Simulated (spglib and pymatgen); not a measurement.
# CaMnO₃ in Pnma

Space group Pnma (No. 62); a = 5.399 Å, b = 7.571 Å, c = 5.333 Å, α = β = γ = 90.00°

```csv
atom,site,symmetry,x,y,z
Ca,4c,.m.,0.0438,0.2500,0.9918
Mn,4b,-1,0.0000,0.0000,0.5000
O,4c,.m.,0.4815,0.2500,0.0777
O,8d,1,0.2080,0.5401,0.2060
```

**Question.** Do the factor-group analysis of the Γ-point phonons.

**Answer.** Point group mmm, 20 atoms in the primitive cell, 60 modes. Γ = 7Ag + 5B1g + 7B2g + 5B3g + 8Au + 10B1u + 8B2u + 10B3u. Acoustic: B1u + B2u + B3u. IR active: 9B1u + 7B2u + 9B3u. Raman active: 7Ag + 5B1g + 7B2g + 5B3g. Silent: 8Au. (Labels as in phonopy's character tables, standard setting.)

Structure: Materials Project mp-19201, relaxed with DFT. (spglib and pymatgen; tolerance 0.01 Å.)
